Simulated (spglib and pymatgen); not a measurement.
# V$_{2}$H: one structure

```
V2H
1.0
   -2.92551     2.92551     3.33621
    2.92551    -2.92551     3.33621
    2.92551     2.92551    -3.33621
V H
8 4
Direct
  0.60648   0.85845   0.25197
  0.60845   0.85648   0.75197
  0.60648   0.35451   0.74803
  0.10451   0.85648   0.24803
  0.14352   0.89549   0.75197
  0.14155   0.39352   0.74803
  0.14352   0.39155   0.24803
  0.64549   0.39352   0.25197
  0.87500   0.62500   0.75000
  0.37500   0.12500   0.25000
  0.87500   0.12500   0.25000
  0.87500   0.12500   0.75000
```

**Question.** Give the reciprocal lattice vectors (with 2π) and the volume of the Brillouin zone.

**Answer.** rows in 1/Å:
```
0.0000  1.0739  0.9417
1.0739  0.0000  0.9417
1.0739  1.0739  0.0000
```

Zone volume 2.172 Å⁻³.

**Question.** Reduce the Γ-centred 6×6×6 Monkhorst–Pack mesh by symmetry and time reversal: how many points are left?

**Answer.** 30 of 216.

**Question.** Which high-symmetry points and path would a band plot use?

**Answer.** Several could match; the one computed here: the path of Hinuma et al. (seekpath, lattice type tI2): Γ–X, X–P, P–N, N–Γ, Γ–M, M–S, S_0–Γ, X–R, G–M.

| point | k1 | k2 | k3 |
|---|---|---|---|
| Γ | 0.0000 | 0.0000 | 0.0000 |
| X | 0.0000 | 0.0000 | 0.5000 |
| P | 0.2500 | 0.2500 | 0.2500 |
| N | 0.0000 | 0.5000 | 0.0000 |
| M | 0.5000 | 0.5000 | -0.5000 |
| S | 0.4422 | 0.5578 | -0.4422 |
| S_0 | -0.4422 | 0.4422 | 0.4422 |
| R | -0.3845 | 0.3845 | 0.5000 |
| G | 0.5000 | 0.5000 | -0.3845 |

The structure is the DFT-relaxed one (GGA, GGA+U or r2SCAN) of Materials Project entry mp-642659. Analysis: spglib and pymatgen, 0.01 Å.
